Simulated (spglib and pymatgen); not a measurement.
# Sc(Al2Fe)4: one structure

A powder of Sc(Al₂Fe)₄ is tetragonal.

Simulated powder pattern, Cu Kα, λ = 1.54184 Å (kinematic, ideal powder, no thermal factors, no anomalous dispersion; the 18 strongest lines at most, above 1 %, up to 2θ = 90°):

```json
[
 {"2θ (°)": "20.64", "I/Imax (%)": "84"},
 {"2θ (°)": "29.35", "I/Imax (%)": "24"},
 {"2θ (°)": "29.36", "I/Imax (%)": "5.5"},
 {"2θ (°)": "36.16", "I/Imax (%)": "26"},
 {"2θ (°)": "41.99", "I/Imax (%)": "79"},
 {"2θ (°)": "42.00", "I/Imax (%)": "48"},
 {"2θ (°)": "42.02", "I/Imax (%)": "100"},
 {"2θ (°)": "47.23", "I/Imax (%)": "54"},
 {"2θ (°)": "47.26", "I/Imax (%)": "83"},
 {"2θ (°)": "60.89", "I/Imax (%)": "13"},
 {"2θ (°)": "60.91", "I/Imax (%)": "27"},
 {"2θ (°)": "69.02", "I/Imax (%)": "14"},
 {"2θ (°)": "69.06", "I/Imax (%)": "10"},
 {"2θ (°)": "72.93", "I/Imax (%)": "5.5"},
 {"2θ (°)": "76.73", "I/Imax (%)": "13"},
 {"2θ (°)": "76.74", "I/Imax (%)": "27"},
 {"2θ (°)": "76.80", "I/Imax (%)": "9.4"},
 {"2θ (°)": "80.50", "I/Imax (%)": "14"}
]
```

### Question
Index the lines and give the lattice centring and cell parameters.

### Answer
Centring I, a = b = 8.606 Å, c = 4.965 Å, α = β = γ = 90.00°. Lines: 20.64° (200), 29.35° (220), 29.36° (211), 36.16° (301), 41.99° (400), 42.00° (321), 42.02° (202), 47.23° (420)+(411), 47.26° (222), 60.89° (440), 60.91° (422), 69.02° (620)+(611), 69.06° (323), 72.93° (442), 76.73° (631), 76.74° (602), 76.80° (004), 80.50° (622). The structure behind the pattern has space group I4/mmm (No. 139); the lines alone need not fix it.

Structure: Materials Project mp-3701, relaxed with DFT. Analysis: spglib and pymatgen, 0.01 Å.
